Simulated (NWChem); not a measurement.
System meant: CCuIO; SMILES [O+]#[C-]->[Cu][I]

The following NWChem deck was run.

```
start job
memory heap 200 mb stack 900 mb global 1100 mb
geometry units angstroms noautoz
  Cu     0.017587    -0.952934    -0.001636
  I     -0.003569     1.438546     0.000394
  O     -0.029084    -3.912160    -0.000595
  C     -0.003365    -2.783286    -0.000425
end
basis spherical
  * library def2-svp
end
dft
  xc b3lyp
  iterations 150
  mulliken
end
task dft energy
```

End of the output:

```
             Grid Information
             ----------------
          Grid used for XC integration:  medium
          Radial quadrature: Mura-Knowles
          Angular quadrature: Lebedev.
          Tag              B.-S. Rad. Rad. Pts. Rad. Cut. Ang. Pts.
          ---              ---------- --------- --------- ---------
          Cu                  1.35      112           9.0       590
          I                   1.40      123          11.0       590
          O                   0.60       49          13.0       434
          C                   0.70       49          11.0       434
          Grid pruning is: on
          Number of quadrature shells:   333
          Spatial weights used:  Erf1

          Convergence Information
          -----------------------
          Convergence aids based upon iterative change in
          total energy or number of iterations.
          Levelshifting, if invoked, occurs when the
          HOMO/LUMO gap drops below (HL_TOL):  1.00D-02
          DIIS, if invoked, will attempt to extrapolate
          using up to (NFOCK): 10 stored Fock matrices.

                    Damping( 0%)  Levelshifting(0.5)       DIIS
                  --------------- ------------------- ---------------
          dE  on:    start            ASAP                start
          dE off:    2 iters        150 iters           150 iters

      Screening Tolerance Information
      -------------------------------
          Density screening/tol_rho:  1.00D-10
          AO Gaussian exp screening on grid/accAOfunc:  14
          CD Gaussian exp screening on grid/accCDfunc:  20
          XC Gaussian exp screening on grid/accXCfunc:  20
          Schwarz screening/accCoul:  1.00D-08

      Superposition of Atomic Density Guess
      -------------------------------------

      charge =      53.0 I (Iodine)

      symmetry species            s     p     d     f
      number of basis functions =10     7     6
      number of cont. functions = 4     4     2
      number of closed shells   = 5     3     2
      number of open shells     = 0     1     0
      open shell occupation     = 0     5     0
 ------------------------------------------------------------------------
 atomscf:atomd: error in atom scf                   0
 ------------------------------------------------------------------------
 ------------------------------------------------------------------------
  current input line :
    17: task dft energy
 ------------------------------------------------------------------------
 ------------------------------------------------------------------------
 This error has not yet been assigned to a category
 ------------------------------------------------------------------------
 For more information see the NWChem manual at https://nwchemgit.github.io

0:atomscf:atomd: error in atom scf:Received an Error in Communication
```

### Question
What is wrong, and how is it mended?

### Answer
The run crashed. Cause: the def2 basis of a heavy element holds valence functions alone and wants its effective core potential (without it all electrons must fit into that basis). This input runs:
```
start job
memory heap 200 mb stack 900 mb global 1100 mb
geometry units angstroms noautoz
  Cu     0.017587    -0.952934    -0.001636
  I     -0.003569     1.438546     0.000394
  O     -0.029084    -3.912160    -0.000595
  C     -0.003365    -2.783286    -0.000425
end
basis spherical
  * library def2-svp
end
ecp
  I library def2-ecp
end
dft
  xc b3lyp
  iterations 150
  mulliken
end
task dft energy
```
It converges to -2051.44374 Ha (B3LYP/def2-SVP with def2 effective core potentials on I).
